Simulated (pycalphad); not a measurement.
CALPHAD calculation (pycalphad, COST 507 light-alloy database (1999)), 1 atm. These are 1990s assessments: newer ones move some temperatures and phases. Phase fractions are per mole of atoms.

Problem. Give the equilibrium state of Zn-5.615Al (wt.%) at 227 °C.

Solution. hcp (Zn), fraction 0.872, with 0.38 Al wt.%; fcc, fraction 0.128, with 83.0 Al wt.%.
